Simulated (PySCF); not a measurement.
Gas-phase reaction: SiHF + SiF3NH2 → 2 SiF2 + N + 3 H

Method: PySCF energies (xtb for GFN2) plus ideal-gas RRHO corrections (1 bar). † marks an energy on the PBE0/def2-TZVP geometry and frequencies; other levels use their own. MP2 freezes the core. 6-31G* has spherical d functions here. Open shells (unrestricted): N (multiplicity 4), H (multiplicity 2); the rest are closed-shell singlets. GFN2 has no spin-polarisation term. SiHF, SiF3NH2: computed as isolated molecules; such fragments, hydroxides, amides, oligomers or adducts are transient or little studied in the gas. MP2 isn't extrapolated to the basis-set limit.

```json
[
 {"level": "GFN2-xTB", "ΔH°(298 K), kJ": "1805"},
 {"level": "HF/6-31G*", "ΔH°(298 K), kJ": "?"},
 {"level": "M06-2X/def2-TZVP†", "ΔH°(298 K), kJ": "?"},
 {"level": "MP2/def2-TZVPP†", "ΔH°(298 K), kJ": "1301"},
 {"level": "PBE/def2-SVP", "ΔH°(298 K), kJ": "1301"},
 {"level": "PBE/def2-TZVP†", "ΔH°(298 K), kJ": "?"},
 {"level": "LDA/def2-TZVP†", "ΔH°(298 K), kJ": "?"},
 {"level": "ωB97X-V/def2-TZVP†", "ΔH°(298 K), kJ": "1332"}
]
```

Question: Complete the blanks.

Answer: 
- HF/6-31G*, ΔH°(298 K), kJ: 903
- M06-2X/def2-TZVP†, ΔH°(298 K), kJ: 1329
- PBE/def2-TZVP†, ΔH°(298 K), kJ: 1309
- LDA/def2-TZVP†, ΔH°(298 K), kJ: 1492
